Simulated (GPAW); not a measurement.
Band structure of ZrCu5 (P1, 6 atoms in the cell).

```yaml
crystal:
  lattice:
    - [0.00000, 3.41154, 3.41154]
    - [3.41154, 0.00000, 3.41154]
    - [3.41154, 3.41154, 0.00000]
  atoms:
    - { symbol: Zr, position: [0.01972, 0.99637, 0.98865] }
    - { symbol: Cu, position: [0.74205, 0.74923, 0.74974] }
    - { symbol: Cu, position: [0.34411, 0.90222, 0.37304] }
    - { symbol: Cu, position: [0.39316, 0.37103, 0.38328] }
    - { symbol: Cu, position: [0.85256, 0.38853, 0.38503] }
    - { symbol: Cu, position: [0.39840, 0.34262, 0.87026] }
```

Method of the run: LDA (Perdew-Wang 92), GPAW PAW datasets LDA (gpaw-data 1.0.1) (plane waves; GPAW).

Settings: mode = pw; ecut = 800 eV; xc = LDA; kpts = 4 4 4; mesh shift (steps) = 0 0 0; occupations.name = methfessel-paxton; occupations.width = 0.05 eV; occupations.order = 0; nbands = -14; convergence.density = 1e-05 e/electron; symmetry.symmorphic = false; symmetry.tolerance = 0.0005; maxiter = 100; bandpath_npoints = 40.

The starting cell comes from a database of computed structures (which also holds hypothetical and non-ambient phases and stackings), without a prior relaxation at this level. Its atoms were displaced at random from the sites of space group no. 216. Spin polarisation is off.

Levels in eV from the Fermi level, bands 30 to 37:
| point | 30 | 31 | 32 | 33 | 34 | 35 | 36 | 37 |
|---|---|---|---|---|---|---|---|---|
| Γ | -1.58 | -1.10 | -0.98 | -0.76 | -0.07 | 0.36 | 0.43 | 3.51 |
| X | -2.21 | -2.14 | -1.59 | -0.01 | 0.07 | 0.64 | 1.41 | 1.79 |
| W | -2.01 | -1.97 | -1.76 | -1.42 | 0.63 | 1.30 | 1.41 | 1.78 |
| K | -2.12 | -2.06 | -1.82 | -0.56 | 0.02 | 1.47 | 1.65 | 1.76 |
| L | -2.28 | -1.64 | -0.46 | -0.34 | 0.05 | 1.34 | 1.42 | 1.86 |
| U | -2.16 | -2.07 | -1.78 | -0.54 | -0.06 | 1.46 | 1.67 | 1.87 |

Bands cross the Fermi level along this path, so the cell is metallic at this level.
